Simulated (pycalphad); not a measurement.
All values are pycalphad results on the COST 507 light-alloy database (1999) (1 atm), not direct measurements. The data set is of 1999 and partly superseded. Kinetics are ignored, which matters at the lower temperatures.

Molar enthalpy of Cu-1.9Ni (at.%) in equilibrium (SER reference):

```json
[
 {"T (°C)": "1677", "H (kJ/mol)": "61.59", "phases": "liquid"},
 {"T (°C)": "1602", "H (kJ/mol)": "59.22", "phases": "liquid"},
 {"T (°C)": "1527", "H (kJ/mol)": "56.85", "phases": "liquid"},
 {"T (°C)": "1452", "H (kJ/mol)": "54.48", "phases": "liquid"},
 {"T (°C)": "1377", "H (kJ/mol)": "52.11", "phases": "liquid"},
 {"T (°C)": "1302", "H (kJ/mol)": "49.74", "phases": "liquid"},
 {"T (°C)": "1227", "H (kJ/mol)": "47.38", "phases": "liquid"},
 {"T (°C)": "1152", "H (kJ/mol)": "45.02", "phases": "liquid"},
 {"T (°C)": "1077", "H (kJ/mol)": "29.26", "phases": "fcc"},
 {"T (°C)": "1002", "H (kJ/mol)": "27.03", "phases": "fcc"},
 {"T (°C)": "927", "H (kJ/mol)": "24.81", "phases": "fcc"},
 {"T (°C)": "852", "H (kJ/mol)": "22.62", "phases": "fcc"},
 {"T (°C)": "777", "H (kJ/mol)": "20.45", "phases": "fcc"},
 {"T (°C)": "702", "H (kJ/mol)": "18.30", "phases": "fcc"},
 {"T (°C)": "627", "H (kJ/mol)": "16.17", "phases": "fcc"},
 {"T (°C)": "552", "H (kJ/mol)": "14.07", "phases": "fcc"},
 {"T (°C)": "477", "H (kJ/mol)": "12.00", "phases": "fcc"},
 {"T (°C)": "402", "H (kJ/mol)": "9.95", "phases": "fcc"},
 {"T (°C)": "327", "H (kJ/mol)": "7.92", "phases": "fcc"},
 {"T (°C)": "252", "H (kJ/mol)": "5.93", "phases": "fcc"}
]
```

Cooling from 1152 °C to 1077 °C, across the freezing range, releases 15.8 kJ/mol, or 248 J/g. The slope is 32 J/(mol K) in the liquid and 30 J/(mol K) just below the solidus, where it includes any heat of precipitation. Liquidus 1096 °C, solidus 1092 °C. Changes were sought between steps of 75 K, so a narrower field can be missed.
